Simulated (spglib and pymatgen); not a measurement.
```yaml
crystal:
  lattice:
    - [2.51016, 1.44924, 4.79325]
    - [-2.51016, 1.44924, 4.79325]
    - [0.00000, -2.89848, 4.79325]
  atoms:
    - { symbol: Mg, position: [0.50000, 0.50000, 0.50000] }
    - { symbol: Au, position: [0.66614, 0.33386, 0.00000] }
    - { symbol: Au, position: [0.00000, 0.66614, 0.33386] }
    - { symbol: Au, position: [0.33386, 0.00000, 0.66614] }
    - { symbol: Au, position: [0.16746, 0.16746, 0.16746] }
    - { symbol: Au, position: [0.83254, 0.83254, 0.83254] }
```

Task: Give the reciprocal lattice vectors (with 2π) and the volume of the Brillouin zone.

Result: rows in 1/Å:
```
 1.2516   0.7226   0.4369
-1.2516   0.7226   0.4369
 0.0000  -1.4452   0.4369
```

Zone volume 2.371 Å⁻³.

Task: Reduce the Γ-centred 6×6×6 Monkhorst–Pack mesh by symmetry and time reversal: how many points are left?

Result: 32 of 216.

Task: Give a standard band path and its points in this reciprocal basis.

Result: This is not unique; one that fits is the path of Hinuma et al. (seekpath, lattice type hR1): Γ–T, T–H_2, H_0–L, L–Γ, Γ–S_0, S_2–F, F–Γ.

```
point      k1       k2      k3
-----  ------  -------  ------
Γ      0.0000   0.0000  0.0000
T      0.5000   0.5000  0.5000
H_2    0.7724   0.2276  0.5000
H_0    0.5000  -0.2276  0.2276
L      0.5000   0.0000  0.0000
S_0    0.3638  -0.3638  0.0000
S_2    0.6362   0.0000  0.3638
F      0.5000   0.0000  0.5000
```

The structure is the DFT-relaxed one (GGA, GGA+U or r2SCAN) of Materials Project entry mp-1185695. Analysis: spglib and pymatgen, 0.01 Å.
